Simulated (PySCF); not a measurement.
Computed shifts of a molecule FH₅O₂Si₂, KT2/pcSseg-1 run with PySCF, GIAO, gas phase, atoms alike by connectivity averaged where their shifts nearly agree, in ppm (number of nuclei): ²⁹Si: -34.2 (1), -54.2 (1). ¹⁹F: -164.1 (1). ¹H: 5.43 (3), 4.70 (1), 2.59 (1). References: ¹⁷O against H2O (σ = 330.4 ppm); ²⁹Si against TMS (σ = 361.9 ppm); ¹⁹F against CFCl3 (σ = 127.1 ppm); ¹H against TMS (σ = 31.47 ppm), references at their B3LYP-D3(BJ)/def2-TZVP geometries, non-relativistic. Geometry optimised at B3LYP-D3(BJ)/def2-SVP. The values are those of a single conformer.

Question: Identify the compound among the candidates.
(A) O[SiH](O)[SiH2]F
(B) O[Si@@H](F)O[SiH3]
(C) O[Si](O)(F)[SiH3]
(D) O[SiH2]O[SiH2]F

Answer: B, O[Si@@H](F)O[SiH3]
